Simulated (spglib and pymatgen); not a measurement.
## NaMnFeF6 structure problem

Space group P321 (No. 150); a = 9.1880 Å, b = 9.1880 Å, c = 5.1030 Å, α = 90.00°, β = 90.00°, γ = 120.00°

```tsv
atom	site	symmetry	x	y	z
Na	3e	.2.	0.0000	0.6261	0.0000
Mn	3f	.2.	0.7025	0.7025	0.5000
Fe	2d	3..	0.3333	0.6667	0.4998
Fe	1a	32.	0.0000	0.0000	0.0000
F	6g	1	0.1309	0.5357	0.2866
F	6g	1	0.1043	0.2015	0.2212
F	6g	1	0.4587	0.2313	0.2891
```

Q: With the formal charges Na +1, Mn +2, Fe +3, F -1, give the electrostatic site potentials and the Ewald energy per formula unit.

A: Ewald energy -107.27 eV per NaMnFeF6 (-10350 kJ/mol). Potentials: Na (3e) -12.25 V, Mn (3f) -19.68 V, Fe (2d) -29.19 V, Fe (1a) -29.29 V, F (6g at 0.131, 0.536, 0.287) 12.40 V, F (6g at 0.104, 0.202, 0.221) 12.84 V, F (6g at 0.459, 0.231, 0.289) 12.39 V (zero of potential: the cell average). This is the point-charge term alone, without repulsion, polarisation or covalency.

Structure: Materials Project mp-1209999, relaxed with DFT. Analysis: spglib and pymatgen, 0.01 Å.
